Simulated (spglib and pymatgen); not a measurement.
**CsGd(MoO4)2: one structure**

```
CsGd(MoO4)2
1.0
    9.76237     0.00000     0.00000
    0.00000     5.15595     0.00000
   -0.34489     0.00000     8.23882
Cs Gd Mo O
2 2 4 16
Cartesian
  4.62252   5.07866   6.17912
  4.79496   0.07729   2.05971
 -0.25867   0.01552   6.17912
 -0.08622   5.14043   2.05971
  1.70477   2.69471   4.22405
  7.71271   2.46124   4.01478
  7.54026   2.69471   8.13419
  1.87722   2.46124   0.10463
  0.46432   1.29801   4.18788
  8.95316   3.85794   4.05095
  8.78071   1.29801   8.17036
  0.63676   3.85794   0.06846
  1.73211   3.87547   2.85286
  7.68537   1.28048   5.38597
  7.85782   3.87547   1.26655
  1.55966   1.28048   6.97227
  3.30787   1.98947   4.32621
  6.10961   3.16648   3.91262
  5.93716   1.98947   8.03203
  3.48032   3.16648   0.20679
  1.50667   3.72512   5.70077
  7.91081   1.43083   2.53805
  7.73836   3.72512   6.65746
  1.67912   1.43083   1.58136
```

**Question.** Give the reciprocal lattice vectors (with 2π) and the volume of the Brillouin zone.

**Answer.** rows in 1/Å:
```
0.6436  0.0000  0.0269
0.0000  1.2186  0.0000
0.0000  0.0000  0.7626
```

Zone volume 0.5982 Å⁻³.

**Question.** Reduce the Γ-centred 4×6×4 Monkhorst–Pack mesh by symmetry and time reversal: how many points are left?

**Answer.** 40 of 96.

Structure: Materials Project mp-1191993, relaxed with DFT. By spglib and pymatgen, symprec 0.01 Å.
